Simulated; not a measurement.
These are PBE (plane waves, PAW) values and carry that method's errors.

Input of a path-integral MD segment:

Input for a build of the program from before 0.2:
```yaml
crystal:
  lattice:
    - [8.507244, 0.0, 0.0]
    - [0.0, 8.507244, 0.0]
    - [0.0, 0.0, 8.507244]
  atoms:
    - { symbol: Mg, position_ang: [-0.09103769, -0.19501043, -0.1882297] }
    - { symbol: O, position_ang: [2.04885189, -0.13978068, -0.14820727] }
    - { symbol: Mg, position_ang: [-0.13402008, 2.0034618, 1.97597304] }
    - { symbol: O, position_ang: [1.9564511, 1.97977356, 1.95979218] }
    - { symbol: Mg, position_ang: [1.90949943, -0.21062103, 1.92056125] }
    - { symbol: O, position_ang: [-0.14382227, -0.24556274, 1.99775542] }
    - { symbol: Mg, position_ang: [1.95026942, 1.94596152, -0.14922077] }
    - { symbol: O, position_ang: [-0.18188113, 1.9437528, -0.14908167] }
    - { symbol: Mg, position_ang: [-0.1367103, -0.25689435, 4.04304754] }
    - { symbol: O, position_ang: [2.04174972, -0.2609971, 4.12946658] }
    - { symbol: Mg, position_ang: [-0.18976597, 1.97631973, 6.22567381] }
    - { symbol: O, position_ang: [1.95029545, 1.98965461, 6.20952356] }
    - { symbol: Mg, position_ang: [1.92047558, -0.24006647, 6.29598193] }
    - { symbol: O, position_ang: [-0.07543233, -0.26218269, 6.25862239] }
    - { symbol: Mg, position_ang: [2.054012, 1.91647663, 4.02939902] }
    - { symbol: O, position_ang: [-0.16396324, 1.82230455, 4.13737053] }
    - { symbol: Mg, position_ang: [-0.14721471, 4.05544024, -0.07120058] }
    - { symbol: O, position_ang: [2.1056417, 4.03360127, -0.20203885] }
    - { symbol: Mg, position_ang: [-0.10905696, 6.20475018, 1.98903759] }
    - { symbol: O, position_ang: [1.88795511, 6.1504536, 1.92824995] }
    - { symbol: Mg, position_ang: [2.10930435, 4.04474006, 1.9033916] }
    - { symbol: O, position_ang: [-0.12935063, 4.07126768, 2.01366584] }
    - { symbol: Mg, position_ang: [1.97241034, 6.11536758, -0.09940174] }
    - { symbol: O, position_ang: [-0.07159546, 6.16380121, -0.08914393] }
    - { symbol: Mg, position_ang: [-0.14022847, 4.10919233, 4.14851315] }
    - { symbol: O, position_ang: [1.96249605, 4.04675092, 4.11919358] }
    - { symbol: Mg, position_ang: [-0.1636115, 6.15490384, 6.33274345] }
    - { symbol: O, position_ang: [2.04762413, 6.11332337, 6.35743255] }
    - { symbol: Mg, position_ang: [1.95018072, 4.04223859, 6.18116314] }
    - { symbol: O, position_ang: [-0.19672521, 4.06855172, 6.18506826] }
    - { symbol: Mg, position_ang: [2.03720076, 6.17839485, 4.11202484] }
    - { symbol: O, position_ang: [-0.1287833, 6.14822583, 4.17470738] }
    - { symbol: Mg, position_ang: [4.16516916, -0.18281219, -0.02875585] }
    - { symbol: O, position_ang: [6.31693927, -0.24920988, -0.02367842] }
    - { symbol: Mg, position_ang: [4.10112023, 1.84306942, 2.0156453] }
    - { symbol: O, position_ang: [6.13916598, 1.98082662, 2.03747895] }
    - { symbol: Mg, position_ang: [6.18592232, -0.15699453, 2.00023907] }
    - { symbol: O, position_ang: [4.08261914, -0.23410478, 2.03867388] }
    - { symbol: Mg, position_ang: [6.33242813, 1.85142972, -0.11562335] }
    - { symbol: O, position_ang: [4.08966776, 1.83728974, 0.01801579] }
    - { symbol: Mg, position_ang: [4.09075754, -0.17918305, 4.211742] }
    - { symbol: O, position_ang: [6.15906717, -0.23074953, 4.15047521] }
    - { symbol: Mg, position_ang: [4.08090854, 1.94155994, 6.24849026] }
    - { symbol: O, position_ang: [6.12159677, 1.92730474, 6.25086846] }
    - { symbol: Mg, position_ang: [6.20595211, -0.25828828, 6.14829971] }
    - { symbol: O, position_ang: [4.11925239, -0.22112517, 6.27006808] }
    - { symbol: Mg, position_ang: [6.2587626, 1.84230002, 4.14031649] }
    - { symbol: O, position_ang: [4.10858374, 1.78527379, 4.1311366] }
    - { symbol: Mg, position_ang: [4.15454609, 3.94849217, -0.14700217] }
    - { symbol: O, position_ang: [6.20944954, 4.02280954, -0.13169124] }
    - { symbol: Mg, position_ang: [4.12096219, 6.11368493, 2.0012199] }
    - { symbol: O, position_ang: [6.16094661, 6.19832867, 1.95387148] }
    - { symbol: Mg, position_ang: [6.19705477, 4.04120284, 1.98010234] }
    - { symbol: O, position_ang: [4.05452804, 4.04941155, 2.01478222] }
    - { symbol: Mg, position_ang: [6.11548698, 6.2007201, -0.07418242] }
    - { symbol: O, position_ang: [4.09421315, 6.12196389, -0.10339006] }
    - { symbol: Mg, position_ang: [4.07261847, 4.07966529, 4.14830785] }
    - { symbol: O, position_ang: [6.22142711, 4.14160227, 4.04901375] }
    - { symbol: Mg, position_ang: [4.02674349, 6.14446327, 6.3665233] }
    - { symbol: O, position_ang: [6.22484006, 6.10079607, 6.27947175] }
    - { symbol: Mg, position_ang: [6.35575254, 4.04102864, 6.25337111] }
    - { symbol: O, position_ang: [4.11873882, 4.01076761, 6.40088904] }
    - { symbol: Mg, position_ang: [6.23843263, 6.19097799, 4.1001486] }
    - { symbol: O, position_ang: [4.09444645, 6.10751891, 4.08290731] }
kpoints:
  mp_grid: { grid: [1, 1, 1] }
basis:
  ecutwfc: 420
  ecutrho_ratio: 4
  xc_grid: 2
hamiltonian:
  xc: pbe
  pseudopotentials: { kind: paw }
scf:
  occupations: { method: fermi_dirac, width: 0.0259 }
  n_bands: 269
  lower_state_search: "off"
md:
  timestep: 1.0
  n_steps: 246
  ensemble: nvt_langevin
  temperature: 300.0
  friction: 0.0234
  initial_velocities: maxwell_boltzmann
  seed: 851348
  beads: auto
  quantum_up_to: 780.0
output:
  stress: true
```

Lines of its output, one a step:

```
6 beads hold the quantum spread of springs up to 780 cm⁻¹ to 0.48 % (root mean square; 1.4 % at the most)
md step     0: t =     0.00 fs  T =   295.3 K  F+E_penalty+E_count = -79809.28792301 eV  E_kin = 2.443014 eV  of the centre of 6 beads  E_kin of the nuclei = 2.481792 eV  beads 0.0000 Å about it  conserved = -79794.47504349 eV  P_inst = 2.1999 GPa  (8 SCF iter…
md step     1: t =     1.00 fs  T =   291.1 K  F+E_penalty+E_count = -79809.26810366 eV  E_kin = 2.407782 eV  of the centre of 6 beads  E_kin of the nuclei = 2.497855 eV  beads 0.0068 Å about it  conserved = -79794.47421000 eV  P_inst = 2.2191 GPa  (48 SCF ite…
md step     2: t =     2.00 fs  T =   292.6 K  F+E_penalty+E_count = -79809.23432868 eV  E_kin = 2.420241 eV  of the centre of 6 beads  E_kin of the nuclei = 2.539363 eV  beads 0.0129 Å about it  conserved = -79794.47457059 eV  P_inst = 2.2523 GPa  (48 SCF ite…
md step     3: t =     3.00 fs  T =   303.3 K  F+E_penalty+E_count = -79809.19203583 eV  E_kin = 2.509427 eV  of the centre of 6 beads  E_kin of the nuclei = 2.599590 eV  beads 0.0183 Å about it  conserved = -79794.47454242 eV  P_inst = 2.2923 GPa  (48 SCF ite…
md step     4: t =     4.00 fs  T =   307.1 K  F+E_penalty+E_count = -79809.15005218 eV  E_kin = 2.540151 eV  of the centre of 6 beads  E_kin of the nuclei = 2.669683 eV  beads 0.0230 Å about it  conserved = -79794.47438335 eV  P_inst = 2.3308 GPa  (48 SCF ite…
md step     5: t =     5.00 fs  T =   323.7 K  F+E_penalty+E_count = -79809.11036805 eV  E_kin = 2.678035 eV  of the centre of 6 beads  E_kin of the nuclei = 2.742238 eV  beads 0.0271 Å about it  conserved = -79794.47454658 eV  P_inst = 2.3668 GPa  (48 SCF ite…
md step     6: t =     6.00 fs  T =   329.0 K  F+E_penalty+E_count = -79809.07158822 eV  E_kin = 2.721472 eV  of the centre of 6 beads  E_kin of the nuclei = 2.812190 eV  beads 0.0306 Å about it  conserved = -79794.47484956 eV  P_inst = 2.4014 GPa  (47 SCF ite…
md step     7: t =     7.00 fs  T =   333.2 K  F+E_penalty+E_count = -79809.04352150 eV  E_kin = 2.756787 eV  of the centre of 6 beads  E_kin of the nuclei = 2.872873 eV  beads 0.0335 Å about it  conserved = -79794.47459205 eV  P_inst = 2.4301 GPa  (48 SCF ite…
md step     8: t =     8.00 fs  T =   331.5 K  F+E_penalty+E_count = -79809.02887107 eV  E_kin = 2.742293 eV  of the centre of 6 beads  E_kin of the nuclei = 2.919473 eV  beads 0.0356 Å about it  conserved = -79794.47514213 eV  P_inst = 2.4519 GPa  (48 SCF ite…
md step     9: t =     9.00 fs  T =   328.5 K  F+E_penalty+E_count = -79809.01894086 eV  E_kin = 2.717360 eV  of the centre of 6 beads  E_kin of the nuclei = 2.956564 eV  beads 0.0374 Å about it  conserved = -79794.47542662 eV  P_inst = 2.4712 GPa  (48 SCF ite…
md step    10: t =    10.00 fs  T =   338.3 K  F+E_penalty+E_count = -79809.01182761 eV  E_kin = 2.798228 eV  of the centre of 6 beads  E_kin of the nuclei = 2.986521 eV  beads 0.0387 Å about it  conserved = -79794.47566209 eV  P_inst = 2.4853 GPa  (48 SCF ite…
md step    11: t =    11.00 fs  T =   335.3 K  F+E_penalty+E_count = -79809.00504390 eV  E_kin = 2.773561 eV  of the centre of 6 beads  E_kin of the nuclei = 3.013874 eV  beads 0.0398 Å about it  conserved = -79794.47564821 eV  P_inst = 2.4978 GPa  (48 SCF ite…
md step    12: t =    12.00 fs  T =   326.0 K  F+E_penalty+E_count = -79808.98844449 eV  E_kin = 2.696748 eV  of the centre of 6 beads  E_kin of the nuclei = 3.040663 eV  beads 0.0407 Å about it  conserved = -79794.47551094 eV  P_inst = 2.5166 GPa  (48 SCF ite…
md step    13: t =    13.00 fs  T =   321.1 K  F+E_penalty+E_count = -79808.96740763 eV  E_kin = 2.656042 eV  of the centre of 6 beads  E_kin of the nuclei = 3.064852 eV  beads 0.0415 Å about it  conserved = -79794.47548001 eV  P_inst = 2.5396 GPa  (48 SCF ite…
md step    14: t =    14.00 fs  T =   319.3 K  F+E_penalty+E_count = -79808.94782780 eV  E_kin = 2.641237 eV  of the centre of 6 beads  E_kin of the nuclei = 3.088527 eV  beads 0.0421 Å about it  conserved = -79794.47566963 eV  P_inst = 2.5612 GPa  (48 SCF ite…
md step    15: t =    15.00 fs  T =   316.9 K  F+E_penalty+E_count = -79808.92161866 eV  E_kin = 2.621602 eV  of the centre of 6 beads  E_kin of the nuclei = 3.113581 eV  beads 0.0426 Å about it  conserved = -79794.47543398 eV  P_inst = 2.5844 GPa  (48 SCF ite…
md step    16: t =    16.00 fs  T =   319.0 K  F+E_penalty+E_count = -79808.89418810 eV  E_kin = 2.638839 eV  of the centre of 6 beads  E_kin of the nuclei = 3.131755 eV  beads 0.0430 Å about it  conserved = -79794.47586133 eV  P_inst = 2.6088 GPa  (48 SCF ite…
md step    17: t =    17.00 fs  T =   320.6 K  F+E_penalty+E_count = -79808.85733597 eV  E_kin = 2.652234 eV  of the centre of 6 beads  E_kin of the nuclei = 3.149281 eV  beads 0.0435 Å about it  conserved = -79794.47575506 eV  P_inst = 2.6390 GPa  (48 SCF ite…
md step    18: t =    18.00 fs  T =   307.1 K  F+E_penalty+E_count = -79808.80596360 eV  E_kin = 2.540567 eV  of the centre of 6 beads  E_kin of the nuclei = 3.169444 eV  beads 0.0441 Å about it  conserved = -79794.47607843 eV  P_inst = 2.6771 GPa  (48 SCF ite…
md step    19: t =    19.00 fs  T =   293.9 K  F+E_penalty+E_count = -79808.74883960 eV  E_kin = 2.431727 eV  of the centre of 6 beads  E_kin of the nuclei = 3.187096 eV  beads 0.0446 Å about it  conserved = -79794.47580168 eV  P_inst = 2.7152 GPa  (48 SCF ite…
md step    20: t =    20.00 fs  T =   289.5 K  F+E_penalty+E_count = -79808.69342054 eV  E_kin = 2.394837 eV  of the centre of 6 beads  E_kin of the nuclei = 3.196846 eV  beads 0.0447 Å about it  conserved = -79794.47562174 eV  P_inst = 2.7483 GPa  (48 SCF ite…
md step    21: t =    21.00 fs  T =   280.3 K  F+E_penalty+E_count = -79808.64389115 eV  E_kin = 2.318474 eV  of the centre of 6 beads  E_kin of the nuclei = 3.197760 eV  beads 0.0445 Å about it  conserved = -79794.47506364 eV  P_inst = 2.7745 GPa  (48 SCF ite…
md step    22: t =    22.00 fs  T =   278.0 K  F+E_penalty+E_count = -79808.60027794 eV  E_kin = 2.300196 eV  of the centre of 6 beads  E_kin of the nuclei = 3.195573 eV  beads 0.0444 Å about it  conserved = -79794.47516110 eV  P_inst = 2.7960 GPa  (48 SCF ite…
md step    23: t =    23.00 fs  T =   297.3 K  F+E_penalty+E_count = -79808.55223179 eV  E_kin = 2.459817 eV  of the centre of 6 beads  E_kin of the nuclei = 3.197294 eV  beads 0.0443 Å about it  conserved = -79794.47547928 eV  P_inst = 2.8210 GPa  (48 SCF ite…
md step    24: t =    24.00 fs  T =   288.9 K  F+E_penalty+E_count = -79808.50313311 eV  E_kin = 2.389666 eV  of the centre of 6 beads  E_kin of the nuclei = 3.197686 eV  beads 0.0444 Å about it  conserved = -79794.47552884 eV  P_inst = 2.8430 GPa  (48 SCF ite…
md step    25: t =    25.00 fs  T =   289.3 K  F+E_penalty+E_count = -79808.45841738 eV  E_kin = 2.393489 eV  of the centre of 6 beads  E_kin of the nuclei = 3.194909 eV  beads 0.0444 Å about it  conserved = -79794.47519426 eV  P_inst = 2.8568 GPa  (48 SCF ite…
md step    26: t =    26.00 fs  T =   276.4 K  F+E_penalty+E_count = -79808.40692020 eV  E_kin = 2.286346 eV  of the centre of 6 beads  E_kin of the nuclei = 3.198676 eV  beads 0.0446 Å about it  conserved = -79794.47572729 eV  P_inst = 2.8757 GPa  (48 SCF ite…
md step    27: t =    27.00 fs  T =   283.3 K  F+E_penalty+E_count = -79808.34601223 eV  E_kin = 2.343828 eV  of the centre of 6 beads  E_kin of the nuclei = 3.210264 eV  beads 0.0449 Å about it  conserved = -79794.47527626 eV  P_inst = 2.9027 GPa  (48 SCF ite…
md step    28: t =    28.00 fs  T =   273.6 K  F+E_penalty+E_count = -79808.30411901 eV  E_kin = 2.263542 eV  of the centre of 6 beads  E_kin of the nuclei = 3.215403 eV  beads 0.0452 Å about it  conserved = -79794.47522928 eV  P_inst = 2.9168 GPa  (48 SCF ite…
md step    29: t =    29.00 fs  T =   279.0 K  F+E_penalty+E_count = -79808.29184670 eV  E_kin = 2.307904 eV  of the centre of 6 beads  E_kin of the nuclei = 3.208927 eV  beads 0.0452 Å about it  conserved = -79794.47518988 eV  P_inst = 2.9136 GPa  (48 SCF ite…
md step    30: t =    30.00 fs  T =   292.8 K  F+E_penalty+E_count = -79808.29212939 eV  E_kin = 2.422256 eV  of the centre of 6 beads  E_kin of the nuclei = 3.196679 eV  beads 0.0451 Å about it  conserved = -79794.47544935 eV  P_inst = 2.9007 GPa  (48 SCF ite…
md step    31: t =    31.00 fs  T =   284.0 K  F+E_penalty+E_count = -79808.29652094 eV  E_kin = 2.349681 eV  of the centre of 6 beads  E_kin of the nuclei = 3.188651 eV  beads 0.0451 Å about it  conserved = -79794.47502261 eV  P_inst = 2.8832 GPa  (48 SCF ite…
md step    32: t =    32.00 fs  T =   287.3 K  F+E_penalty+E_count = -79808.31262803 eV  E_kin = 2.377009 eV  of the centre of 6 beads  E_kin of the nuclei = 3.182764 eV  beads 0.0451 Å about it  conserved = -79794.47510660 eV  P_inst = 2.8605 GPa  (47 SCF ite…
md step    33: t =    33.00 fs  T =   270.3 K  F+E_penalty+E_count = -79808.34416466 eV  E_kin = 2.235842 eV  of the centre of 6 beads  E_kin of the nuclei = 3.175278 eV  beads 0.0451 Å about it  conserved = -79794.47556124 eV  P_inst = 2.8312 GPa  (48 SCF ite…
md step    34: t =
```
